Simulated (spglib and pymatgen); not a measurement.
# YAlPd in P-62m

Space group P-62m (No. 189); a = b = 7.1482 Å, c = 4.0413 Å, α = β = 90.00°, γ = 120.00°

| atom | site | symmetry | x | y | z |
|---|---|---|---|---|---|
| Y | 3g | m2m | 0.4162 | 0.4162 | 0.5000 |
| Al | 3f | m2m | 0.0000 | 0.2351 | 0.0000 |
| Pd | 2c | -6.. | 0.3333 | 0.6667 | 0.0000 |
| Pd | 1b | -62m | 0.0000 | 0.0000 | 0.5000 |

Question: What layers does a cut along (110) meet, and what is the surface unit cell?

Answer: Surface mesh 4.041 Å × 12.381 Å, angle 90.0°, area 50.04 Å². The stacking repeats (up to a lateral shift) every 3.574 Å. Layers (atoms within 0.1 Å grouped), per mesh:

| layer | height (Å) | atoms | gap to next (Å) |
|---|---|---|---|
| 1 | 0.00 | Al | 0.19 |
| 2 | 0.19 | Y2 | 0.89 |
| 3 | 1.08 | Y | 0.60 |
| 4 | 1.68 | Pd3 | 0.84 |
| 5 | 2.52 | Al2 | 1.05 |

Coordinates from mp-12961 of the Materials Project (computed, not measured). Analysis: spglib and pymatgen, 0.01 Å.
